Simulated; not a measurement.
A run for the program: U-r2SCAN/def2-TZVPP on FSi (SMILES F[Si]), 2S+1 = 2, a spin state set in the input, which need not be the lowest, at the other state's geometry.

Input for the program:
```yaml
crystal:
  periodic: [false, false, false]
  atoms:
    - {symbol: F, position_ang: [-0.00000000, -0.00000000, -0.99015321]}
    - {symbol: Si, position_ang: [0.00000000, 0.00000000, 0.63652707]}
basis:
  gaussian:
    orbitals: def2-TZVPP
hamiltonian:
  xc: {name: r2SCAN}
magnetization: {spin_polarized: true, initial_magnetization: 1}
```

The head of its log:

```
WARN dft: RAYON_NUM_THREADS=2 ignored (pool sized by the plan → 2); use --threads N
Functional definition: r2SCAN
integrals: 0.01 GiB planned
444 factors; their error is unknown
mean field: 0.19 GiB planned
mean field evaluation 1: about -10591.4279 eV, gradient 2.5e1 eV
mean field evaluation 2: about -10578.1088 eV, gradient 6.9e1 eV
```

Q: Predict the final total energy.

A: -389.2922 hartree.
